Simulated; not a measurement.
# fluorene with nitrile ends, between Ag (111) faces with adatoms

Wanted: the relaxed junction, T(E), conductance and thermopower.

Calculated with an electronic-structure code; DFT PBE, plane waves, PAW; relaxation of a junction, electrodes held but for their tips, in the first sound run; inputs show where later runs differ.

## 1. The starting structure

The cell holds 72 atoms: 47 Ag, 2 N, 15 C and 8 H. Cell: a = 8.803 Å, b = 8.803 Å, c = 30.559 Å, α = 90.0°, β = 90.0°, γ = 60.0°. Electrodes: Ag (111) 3x3 face with an adatom; the apex atoms were set 16.519 Å apart; the free molecule is N#Cc1ccc2c(c1)Cc1cc(C#N)ccc1-2. Regions: lower lead, 28 atoms (28 Ag); bridge, 25 atoms (2 N, 15 C and 8 H); upper lead, 19 atoms (19 Ag). The structure is stacked along c, and the current runs across the ab planes.

## 2. Relaxing the junction

The bridge and the electrodes' tips relax, while 45 atoms stay at the lead's spacing, so that the ends still repeat as a lead.

input.yaml reads:

```yaml
crystal:
  lattice:
    - [8.8034794258, 0.0, 0.0]
    - [4.4017397129, 7.6240368244, 0.0]
    - [0.0, 0.0, 30.5593480649]
  atoms:
    - { symbol: Ag, position: [0.833333333, 0.833333333, 0.0] }
    - { symbol: Ag, position: [0.833333333, 0.166666667, 0.0] }
    - { symbol: Ag, position: [0.833333333, 0.5, 0.0] }
    - { symbol: Ag, position: [0.166666667, 0.833333333, 0.0] }
    - { symbol: Ag, position: [0.166666667, 0.166666667, 0.0] }
    - { symbol: Ag, position: [0.166666667, 0.5, 0.0] }
    - { symbol: Ag, position: [0.5, 0.833333333, 0.0] }
    - { symbol: Ag, position: [0.5, 0.166666667, 0.0] }
    - { symbol: Ag, position: [0.5, 0.5, 0.0] }
    - { symbol: Ag, position: [0.944444444, 0.944444444, 0.078404932] }
    - { symbol: Ag, position: [0.944444444, 0.277777778, 0.078404932] }
    - { symbol: Ag, position: [0.944444444, 0.611111111, 0.078404932] }
    - { symbol: Ag, position: [0.277777778, 0.944444444, 0.078404932] }
    - { symbol: Ag, position: [0.277777778, 0.277777778, 0.078404932] }
    - { symbol: Ag, position: [0.277777778, 0.611111111, 0.078404932] }
    - { symbol: Ag, position: [0.611111111, 0.944444444, 0.078404932] }
    - { symbol: Ag, position: [0.611111111, 0.277777778, 0.078404932] }
    - { symbol: Ag, position: [0.611111111, 0.611111111, 0.078404932] }
    - { symbol: Ag, position: [0.055555556, 0.055555556, 0.156809865] }
    - { symbol: Ag, position: [0.055555556, 0.388888889, 0.156809865] }
    - { symbol: Ag, position: [0.055555556, 0.722222222, 0.156809865] }
    - { symbol: Ag, position: [0.388888889, 0.055555556, 0.156809865] }
    - { symbol: Ag, position: [0.388888889, 0.388888889, 0.156809865] }
    - { symbol: Ag, position: [0.388888889, 0.722222222, 0.156809865] }
    - { symbol: Ag, position: [0.722222222, 0.055555556, 0.156809865] }
    - { symbol: Ag, position: [0.722222222, 0.388888889, 0.156809865] }
    - { symbol: Ag, position: [0.722222222, 0.722222222, 0.156809865] }
    - { symbol: Ag, position: [0.5, 0.5, 0.229726452] }
    - { symbol: "N", position: [0.55088426, 0.499999935, 0.303922167] }
    - { symbol: C, position: [0.576435925, 0.499999903, 0.34117974] }
    - { symbol: C, position: [0.607846841, 0.499998157, 0.387236109] }
    - { symbol: C, position: [0.759663937, 0.499997673, 0.401955956] }
    - { symbol: C, position: [0.793748467, 0.499992022, 0.446718593] }
    - { symbol: C, position: [0.674639358, 0.499991995, 0.47631289] }
    - { symbol: C, position: [0.522699089, 0.499993209, 0.461484652] }
    - { symbol: C, position: [0.487632046, 0.499995249, 0.417256438] }
    - { symbol: C, position: [0.414193144, 0.499991977, 0.500000092] }
    - { symbol: C, position: [0.522700453, 0.499991378, 0.538515436] }
    - { symbol: C, position: [0.487634466, 0.499992388, 0.582743669] }
    - { symbol: C, position: [0.607851494, 0.499991441, 0.612763932] }
    - { symbol: C, position: [0.759668627, 0.499990761, 0.598043979] }
    - { symbol: C, position: [0.793748534, 0.499993191, 0.553281299] }
    - { symbol: C, position: [0.674639824, 0.499991614, 0.523687106] }
    - { symbol: C, position: [0.576440595, 0.499993341, 0.658820333] }
    - { symbol: "N", position: [0.550887366, 0.499995567, 0.696077886] }
    - { symbol: H, position: [0.852479088, 0.500001489, 0.378381375] }
    - { symbol: H, position: [0.91109174, 0.499987752, 0.457611521] }
    - { symbol: H, position: [0.370166318, 0.499994479, 0.40634481] }
    - { symbol: H, position: [0.403810544, 0.381259112, 0.499999892] }
    - { symbol: H, position: [0.285077227, 0.618724326, 0.500000312] }
    - { symbol: H, position: [0.370167043, 0.499995129, 0.593655347] }
    - { symbol: H, position: [0.852486584, 0.499989534, 0.621618479] }
    - { symbol: H, position: [0.911087375, 0.499997386, 0.542388177] }
    - { symbol: Ag, position: [0.5, 0.5, 0.770273548] }
    - { symbol: Ag, position: [0.277777778, 0.277777778, 0.843190135] }
    - { symbol: Ag, position: [0.277777778, 0.611111111, 0.843190135] }
    - { symbol: Ag, position: [0.277777778, 0.944444444, 0.843190135] }
    - { symbol: Ag, position: [0.611111111, 0.277777778, 0.843190135] }
    - { symbol: Ag, position: [0.611111111, 0.611111111, 0.843190135] }
    - { symbol: Ag, position: [0.611111111, 0.944444444, 0.843190135] }
    - { symbol: Ag, position: [0.944444444, 0.277777778, 0.843190135] }
    - { symbol: Ag, position: [0.944444444, 0.611111111, 0.843190135] }
    - { symbol: Ag, position: [0.944444444, 0.944444444, 0.843190135] }
    - { symbol: Ag, position: [0.388888889, 0.388888889, 0.921595068] }
    - { symbol: Ag, position: [0.388888889, 0.722222222, 0.921595068] }
    - { symbol: Ag, position: [0.388888889, 0.055555556, 0.921595068] }
    - { symbol: Ag, position: [0.722222222, 0.388888889, 0.921595068] }
    - { symbol: Ag, position: [0.722222222, 0.722222222, 0.921595068] }
    - { symbol: Ag, position: [0.722222222, 0.055555556, 0.921595068] }
    - { symbol: Ag, position: [0.055555556, 0.388888889, 0.921595068] }
    - { symbol: Ag, position: [0.055555556, 0.722222222, 0.921595068] }
    - { symbol: Ag, position: [0.055555556, 0.055555556, 0.921595068] }
kpoints:
  mp_grid: { grid: [2, 2, 1] }
scf:
  occupations: { method: fermi_dirac, width: 0.1 }
hamiltonian:
  xc: pbe
relax:
  constraints:
    - { sites: [0, 1, 2, 3, 4, 5, 6, 7, 8, 9, 10, 11, 12, 13, 14, 15, 16, 17, 18, 19, 20, 21, 22, 23, 24, 25, 26, 54, 55, 56, 57, 58, 59, 60, 61, 62, 63, 64, 65, 66, 67, 68, 69, 70, 71] }
  f_tol: 0.05
  max_steps: 35
```

Run with:

```
$ dft run input.yaml --threads 8 --pin off --max-ram 16384MiB --backend cpu --events-out ev --progress --plain --runs-dir out
```

Numbers of over 12 decimals in the logs are rounded to 6 here.

What it wrote:

```text
Warning: the atoms were moved onto the symmetric positions of the space group found under crystal.symmetry.tolerance 1.0e-5 (fractional; no operation is sought that the atoms, as they stand in a round, miss by more than twice it, and no atom is moved by as much as it), and the run uses the moved positions. Before a round's move an operation carried an atom to 9.47e-5 Å from where it should land, the largest such dist [...]
Engine: dft, aarch64-unknown-linux-gnu
Pseudopotentials: kind: paw
Pseudopotential: Ag, paw, valence charge 19, recommended cutoff 420 eV (normal), Ag.paw
Pseudopotential: N, paw, valence charge 5, recommended cutoff 420 eV (normal), N.paw
Pseudopotential: C, paw, valence charge 4, recommended cutoff 420 eV (normal), C.paw
Pseudopotential: H, paw, valence charge 1, recommended cutoff 420 eV (normal), H.paw
Functional definition: PBE
  parameter kappa = 0.804
  parameter beta = 0.066725
  exchange = pbe_x(kappa = kappa, mu = beta*pi^2/3)
  correlation = pbe_c(beta = beta)
Crystal: 72 atoms, lattice volume = 2051.084 Å³
Basis set: ecut = 420 eV, 40021 PW (Γ), exchange–correlation on 120×120×432 points (8 copies of the dense FFT grid, shifted against one another)
Bands: 583, of which v1, the nominal top of the filled ones, is band 486 counted from 1 (485 counted from 0)
Symmetry: 2 space group operations
Space group: C2 (ITA 5), of the structure as read, at distance tolerance 1.3e-4 Å
k-points: 3 of 4
Non-local potential: Ag, projectors of the file, l = 0: 3, l = 1: 2, l = 2: 2, l = 3: 1
Non-local potential: N, projectors of the file, l = 0: 2, l = 1: 2, l = 2: 1
Non-local potential: C, projectors of the file, l = 0: 2, l = 1: 2, l = 2: 1
Non-local potential: H, projectors of the file, l = 0: 2, l = 1: 1
PAW form: soft (Blöchl's): semilocal exchange-correlation on the pseudo side does not see the compensation charge
PAW one-centre angular grid: Ag, 590 points (default); XC on 64 Gauss nodes
PAW one-centre angular grid: N, 110 points (default); XC on 64 Gauss nodes
PAW one-centre angular grid: C, 110 points (default); XC on 64 Gauss nodes
PAW one-centre angular grid: H, 110 points (default); XC on 64 Gauss nodes
Initial density: superposition of atomic densities (neutral atoms: chi_scale 0, normalization atom), corrected by the library's trained network
Initial wavefunctions: pseudopotential atomic-orbital guess
Functional: x = pbe(κ = 0.804, μ = 0.219515), c = pbe(β = 0.066725)
SCF iter   1: F=—  HF=-361405.089915 eV  |F-HF|=—  |Δ(HF+E_count)|=         —  Δρ=2.62e-3  dr2=4.01e0  ethr=1.77e-3  ⟨swp⟩=6.0  Hψ=6586  notcnv=0  defer=72
preconditioner: auto → LDOS  [metal: Δε(μ)=0.044 eV  Ē_g=9.241 eV  σ=0.100 eV  W_gap=0.11  n_scr=484 (ndim 8)  ℏωp=20.0 eV  f_vac=0.469  D(μ)=24.44/eV (n_scr^D=98)  β→1.0]
SCF iter   2: F=—  HF=-361418.979835 eV  |F-HF|=—  |Δ(HF+E_count)|=    1.39e1  Δρ=2.90e-2  dr2=5.99e2  ethr=4.13e-4  ⟨swp⟩=3.0  Hψ=3016  notcnv=0  defer=199  recentre
SCF iter   3: F=—  HF=-361405.048199 eV  |F-HF|=—  |Δ(HF+E_count)|=    1.39e1  Δρ=2.18e-3  dr2=3.34e0  ethr=4.13e-4  ⟨swp⟩=3.0  Hψ=3068  notcnv=0  defer=144
SCF iter   4: F=—  HF=-361404.915992 eV  |F-HF|=—  |Δ(HF+E_count)|=   1.32e-1  Δρ=1.94e-3  dr2=2.76e0  ethr=3.44e-4  ⟨swp⟩=1.0  Hψ=2013  notcnv=0  defer=151
SCF iter   5: F=—  HF=-361404.813436 eV  |F-HF|=—  |Δ(HF+E_count)|=   1.03e-1  Δρ=1.75e-3  dr2=2.22e0  ethr=2.84e-4  ⟨swp⟩=1.0  Hψ=2013  notcnv=0  defer=158
SCF iter   6: F=—  HF=-361404.719273 eV  |F-HF|=—  |Δ(HF+E_count)|=   9.42e-2  Δρ=1.57e-3  dr2=1.44e0  ethr=2.29e-4  ⟨swp⟩=2.3  Hψ=2232  notcnv=0  defer=164
SCF iter   7: F=—  HF=-361404.669282 eV  |F-HF|=—  |Δ(HF+E_count)|=   5.00e-2  Δρ=1.45e-3  dr2=1.25e0  ethr=1.48e-4  ⟨swp⟩=1.3  Hψ=1865  notcnv=0  defer=174
SCF iter   8: F=—  HF=-361404.614946 eV  |F-HF|=—  |Δ(HF+E_count)|=   5.43e-2  Δρ=1.30e-3  dr2=1.02e0  ethr=1.29e-4  ⟨swp⟩=1.0  Hψ=1551  notcnv=0  defer=174
SCF iter   9: F=—  HF=-361404.541692 eV  |F-HF|=—  |Δ(HF+E_count)|=   7.33e-2  Δρ=9.24e-4  dr2=4.37e-1  ethr=1.05e-4  ⟨swp⟩=1.3  Hψ=2014  notcnv=0  defer=175
SCF iter  10: F=—  HF=-361404.513473 eV  |F-HF|=—  |Δ(HF+E_count)|=   2.82e-2  Δρ=5.98e-4  dr2=2.15e-2  ethr=4.50e-5  ⟨swp⟩=2.0  Hψ=1569  notcnv=0  defer=175
SCF iter  11: F=—  HF=-361404.526395 eV  |F-HF|=—  |Δ(HF+E_count)|=   1.29e-2  Δρ=6.45e-4  dr2=2.45e-1  ethr=2.22e-6  ⟨swp⟩=2.0  Hψ=2971  notcnv=0  defer=173
SCF iter  12: F=—  HF=-361404.576070 eV  |F-HF|=—  |Δ(HF+E_count)|=   4.97e-2  Δρ=2.69e-3  dr2=2.74e0  ethr=2.22e-6  ⟨swp⟩=3.0  Hψ=3211  notcnv=0  defer=177  recentre
SCF iter  13: F=—  HF=-361404.514210 eV  |F-HF|=—  |Δ(HF+E_count)|=   6.19e-2  Δρ=1.98e-4  dr2=5.17e-3  ethr=2.22e-6  ⟨swp⟩=2.3  Hψ=2814  notcnv=0  defer=178
SCF iter  14: F=—  HF=-361404.514377 eV  |F-HF|=—  |Δ(HF+E_count)|=   1.67e-4  Δρ=1.68e-4  dr2=7.40e-3  ethr=5.33e-7  ⟨swp⟩=1.0  Hψ=1709  notcnv=0  defer=176
SCF iter  15: F=—  HF=-361404.514212 eV  |F-HF|=—  |Δ(HF+E_count)|=   1.66e-4  Δρ=6.57e-5  dr2=1.23e-3  ethr=5.33e-7  ⟨swp⟩=1.0  Hψ=1555  notcnv=0  defer=176
SCF iter  16: F=-361404.514170 eV  HF=-361404.514173 eV  |F-HF|=3.19e-6  |Δ(HF+E_count)|=   3.83e-5  Δρ=1.07e-5  dr2=4.23e-6  ethr=6.44e-9  ⟨swp⟩=3.0  Hψ=5187  notcnv=0
SCF 1 converged in 16 iterations: F = -361404.514170 eV  dr2 = 4.23e-6
  greatest PAW one-centre occupation: 1.000 electrons in one spin orbital (limit 2), on the Ag atom at site 55 (counted from 0), in its partial waves of l = 0
relax step   1: F+E_penalty+E_count = -361404.51417004 eV  Δ(F+E_penalty+E_count) = +0.000e0 eV  max|allowed force component| = 1.124e0 eV/Å  Δτ_max = 0.0000 Å  (16 SCF iters, dr2 threshold 6.25e-5 eV, accepted)
Initial density: handed on by an earlier stage of this run
Initial wavefunctions: those handed on with the density
iter 1 solved again at ethr=5.03e-5 eV; its pass at ethr=3.10e-3 eV (dr2=4.89e-1 eV) is discarded
SCF iter   1: F=—  HF=-361404.631273 eV  |F-HF|=—  |Δ(HF+E_count)|=         —  Δρ=3.61e-3  dr2=5.10e-1  ethr=5.03e-5  ⟨swp⟩=2.0  Hψ=5137  notcnv=0  defer=190
preconditioner: auto → LDOS  [metal: Δε(μ)=0.279 eV  Ē_g=8.910 eV  σ=0.100 eV  W_gap=0.46  n_scr=484 (ndim 8)  ℏωp=20.0 eV  f_vac=0.469  D(μ)=28.96/eV (n_scr^D=134)  β→1.0]
SCF iter   2: F=—  HF=-361404.604476 eV  |F-HF|=—  |Δ(HF+E_count)|=   2.68e-2  Δρ=9.89e-4  dr2=3.63e-2  ethr=5.03e-5  ⟨swp⟩=2.0  Hψ=2550  notcnv=0  defer=190
SCF iter   3: F=—  HF=-361404.606464 eV  |F-HF|=—  |Δ(HF+E_count)|=   1.99e-3  Δρ=7.28e-4  dr2=1.22e-2  ethr=3.74e-6  ⟨swp⟩=3.0  Hψ=3357  notcnv=0  defer=190
[...]
--- Forces (eV/Å), atoms counted from 1 ---
  atom   1  Ag    -0.00020142     0.00077046    -0.00942915
  atom   2  Ag     0.01664290    -0.02854996    -0.00003742
  atom   3  Ag     0.03138828     0.00000000     0.00000000
  atom   4  Ag    -0.01642014     0.02853082    -0.00007339
  atom   5  Ag    -0.00020142    -0.00077046     0.00942915
  atom   6  Ag    -0.03113444     0.00000000     0.00000000
  atom   7  Ag     0.01664290     0.02854996     0.00003742
  atom   8  Ag    -0.01642014    -0.02853082     0.00007339
  atom   9  Ag    -0.00037014     0.00000000     0.00000000
  atom  10  Ag    -0.00676002    -0.00410039    -0.05488171
  atom  11  Ag    -0.04813535     0.02745667    -0.04746207
  atom  12  Ag    -0.00014822     0.00864938    -0.05480024
  atom  13  Ag    -0.00003783    -0.05552003    -0.04690550
  atom  14  Ag     0.04761633     0.02719868    -0.04750490
  atom  15  Ag    -0.00110884     0.00155531    -0.17784364
  atom  16  Ag     0.00682536    -0.00430619    -0.05480682
  atom  17  Ag     0.00038890    -0.00168656    -0.17882133
  atom  18  Ag     0.00121889     0.00116808    -0.17929707
  atom  19  Ag     0.00453223     0.00244078    -0.04045600
  atom  20  Ag     0.00031163    -0.00494816    -0.03915788
  atom  21  Ag     0.01053070    -0.00612931     0.02231818
  atom  22  Ag    -0.00451791     0.00281118    -0.04015072
  atom  23  Ag     0.02416046     0.01226193     0.09902071
  atom  24  Ag    -0.00104415    -0.01435151     0.08431460
  atom  25  Ag     0.00003638     0.01322382     0.02321691
  atom  26  Ag    -0.00909065     0.00237710     0.07434286
  atom  27  Ag    -0.01173461    -0.00688049     0.02427697
  atom  28  Ag    -0.01348868    -0.00181522     0.00950790
  atom  29  N      0.02893168    -0.00021551     0.00942477
  atom  30  C     -0.01917054     0.00105768    -0.01765090
  atom  31  C     -0.00540122    -0.00285867     0.04756156
  atom  32  C      0.00267225     0.00183501    -0.02488544
  atom  33  C     -0.01269155    -0.00068729     0.02974416
  atom  34  C     -0.00439844     0.00047135    -0.04072953
  atom  35  C      0.00736406    -0.00006032     0.01899781
  atom  36  C      0.01145865     0.00046175    -0.03389455
  atom  37  C     -0.00081594     0.00000000     0.00000000
  atom  38  C      0.00736406     0.00006032    -0.01899781
  atom  39  C      0.01145865    -0.00046175     0.03389455
  atom  40  C     -0.00540122     0.00285867    -0.04756156
[...]
atom  61  Ag    -0.01173461     0.00688049    -0.02427697
  atom  62  Ag     0.00031163     0.00494816     0.03915788
  atom  63  Ag    -0.00451791    -0.00281118     0.04015072
  atom  64  Ag    -0.00110884    -0.00155531     0.17784364
  atom  65  Ag     0.00038890     0.00168656     0.17882133
  atom  66  Ag    -0.00676002     0.00410039     0.05488171
  atom  67  Ag     0.00121889    -0.00116808     0.17929707
  atom  68  Ag    -0.04813535    -0.02745667     0.04746207
  atom  69  Ag    -0.00003783     0.05552003     0.04690550
  atom  70  Ag    -0.00014822    -0.00864938     0.05480024
  atom  71  Ag     0.04761633    -0.02719868     0.04750490
  atom  72  Ag     0.00682536     0.00430619     0.05480682
  max |Σ_I F_I| component: 2.59e-5 eV/Å
--- Relaxed structure (7 steps of the walk, 7 accepted, 0 SCFs on fresh bases) ---
  F+E_penalty+E_count = -361404.64916894 eV   max|allowed force component| = 4.756e-2 eV/Å
  atoms:
    - { symbol: Ag, position: [0.833333, 0.833333333, -1.2528560275789412e-18] }
    - { symbol: Ag, position: [0.833333, 0.166667, -1.2528560275789412e-18] }
    - { symbol: Ag, position: [0.833333, 0.5, -1.2528560275789412e-18] }
    - { symbol: Ag, position: [0.166667, 0.833333333, -1.2528560275789412e-18] }
    - { symbol: Ag, position: [0.166667, 0.166667, -1.2528560275789412e-18] }
    - { symbol: Ag, position: [0.166667, 0.5, -1.2528560275789412e-18] }
    - { symbol: Ag, position: [0.500000, 0.833333333, -1.2528560275789412e-18] }
    - { symbol: Ag, position: [0.500000, 0.166667, -1.2528560275789412e-18] }
    - { symbol: Ag, position: [0.500000, 0.5, -1.2528560275789412e-18] }
    - { symbol: Ag, position: [0.944444, 0.944444444, 0.078405] }
    - { symbol: Ag, position: [0.944444, 0.277777778, 0.078405] }
    - { symbol: Ag, position: [0.944444, 0.611111111, 0.078405] }
    - { symbol: Ag, position: [0.277778, 0.944444444, 0.078405] }
    - { symbol: Ag, position: [0.277778, 0.277777778, 0.078405] }
    - { symbol: Ag, position: [0.277778, 0.611111111, 0.078405] }
    - { symbol: Ag, position: [0.611111, 0.944444444, 0.078405] }
    - { symbol: Ag, position: [0.611111, 0.277777778, 0.078405] }
    - { symbol: Ag, position: [0.611111, 0.611111111, 0.078405] }
    - { symbol: Ag, position: [0.055556, 0.055556, 0.156810] }
    - { symbol: Ag, position: [0.055556, 0.388889, 0.156810] }
    - { symbol: Ag, position: [0.055556, 0.722222, 0.156810] }
    - { symbol: Ag, position: [0.388889, 0.055556, 0.156810] }
    - { symbol: Ag, position: [0.388889, 0.388889, 0.156810] }
    - { symbol: Ag, position: [0.388889, 0.722222, 0.156810] }
    - { symbol: Ag, position: [0.722222, 0.055556, 0.156810] }
    - { symbol: Ag, position: [0.722222, 0.388889, 0.156810] }
    - { symbol: Ag, position: [0.722222, 0.722222, 0.156810] }
    - { symbol: Ag, position: [0.501394, 0.500597, 0.230100] }
    - { symbol: N, position: [0.511291, 0.500195, 0.303240] }
    - { symbol: C, position: [0.535669, 0.500170, 0.340836] }
    - { symbol: C, position: [0.565601, 0.500162, 0.386377] }
    - { symbol: C, position: [0.717996, 0.500106, 0.401443] }
    - { symbol: C, position: [0.750272, 0.500070, 0.445838] }
    - { symbol: C, position: [0.630175, 0.500030, 0.476317] }
    - { symbol: C, position: [0.477330, 0.500051, 0.461222] }
    - { symbol: C, position: [0.444080, 0.500108, 0.417034] }
    - { symbol: C, position: [0.370468, 0.5, 0.5] }
    - { symbol: C, position: [0.477381, 0.499949, 0.538778] }
    - { symbol: C, position: [0.444188, 0.499892, 0.582966] }
    - { symbol: C, position: [0.565762, 0.499838, 0.613623] }
    - { symbol: C, position: [0.718103, 0.499894, 0.598557] }
    - { symbol: C, position: [0.750342, 0.499930, 0.554162] }
    - { symbol: C, position: [0.630206, 0.499970, 0.523683] }
    - { symbol: C, position: [0.535839, 0.499830, 0.659164] }
    - { symbol: N, position: [0.511486, 0.499805, 0.696760] }
    - { symbol: H, position: [0.809655, 0.500124, 0.377487] }
    - { symbol: H, position: [0.868138, 0.500059, 0.456811] }
    - { symbol: H, position: [0.327311, 0.500102, 0.405156] }
    - { symbol: H, position: [0.353644, 0.384123, 0.499990] }
    - { symbol: H, position: [0.237767, 0.615877, 0.500010] }
    - { symbol: H, position: [0.327413, 0.499898, 0.594844] }
    - { symbol: H, position: [0.809779, 0.499876, 0.622513] }
    - { symbol: H, position: [0.868198, 0.499941, 0.543189] }
    - { symbol: Ag, position: [0.501991, 0.499403, 0.769900] }
    - { symbol: Ag, position: [0.277778, 0.277777778, 0.843190] }
    - { symbol: Ag, position: [0.277778, 0.611111111, 0.843190] }
    - { symbol: Ag, position: [0.277778, 0.944444444, 0.843190] }
    - { symbol: Ag, position: [0.611111, 0.277777778, 0.843190] }
    - { symbol: Ag, position: [0.611111, 0.611111111, 0.843190] }
    - { symbol: Ag, position: [0.611111, 0.944444444, 0.843190] }
    - { symbol: Ag, position: [0.944444, 0.277777778, 0.843190] }
    - { symbol: Ag, position: [0.944444, 0.611111111, 0.843190] }
    - { symbol: Ag, position: [0.944444, 0.944444444, 0.843190] }
    - { symbol: Ag, position: [0.388889, 0.388889, 0.921595] }
    - { symbol: Ag, position: [0.388889, 0.722222, 0.921595] }
    - { symbol: Ag, position: [0.388889, 0.055556, 0.921595] }
    - { symbol: Ag, position: [0.722222, 0.388889, 0.921595] }
    - { symbol: Ag, position: [0.722222, 0.722222, 0.921595] }
    - { symbol: Ag, position: [0.722222, 0.055556, 0.921595] }
    - { symbol: Ag, position: [0.055556, 0.388889, 0.921595] }
    - { symbol: Ag, position: [0.055556, 0.722222, 0.921595] }
    - { symbol: Ag, position: [0.055556, 0.055556, 0.921595] }
[key lines of the parts left out:]
SCF converged after 5 iterations
Free energy (F): -361404.649169 eV
Fermi energy:    5.501527 eV
```

Run time: 6.4 min. Hardware: 8 threads of Arm Neoverse V1, shared host; peak memory 12 GiB; 50 min of CPU time.

This run has no spin polarisation although its electron count is odd.

[end of part 1 of 3]

[Logs are printed without paths, hosts, clocks, repeated set-up lines and the standing remarks that a program may print on its own settings, such as how far it seeks lower states.]

[Hosts, paths, dates, database ids (printed as entryN), source tags and the programs' standing remarks are cut or masked in the printed files.]
